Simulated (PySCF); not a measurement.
BHN, SMILES [B]=N (connectivity only; charge and spin as stated), charge +1, multiplicity 1. Coordinates come from a ωB97X-D3(BJ)/def2-TZVPD optimisation. The spin state was assumed, not searched. The isomer is the one that the SMILES or the coordinates give; other isomers of the formula were not compared.

TDDFT-B3LYP/def2-TZVPD (PySCF) puts the lowest singlet excitations at 0.47, 0.47, 6.98, 7.39, 7.48, 7.48 eV.

Question: What are the lowest excitation roots from ADC(2)/aug-cc-pVDZ (PySCF)? (An estimate is asked for; the answer gives what the named calculation found.)

Answer: 0.12, 0.12, 6.48, 7.93, 8.20, 8.20 eV. S1 differs by -0.35 eV (second minus first; roots are paired by order, and the bases may differ).
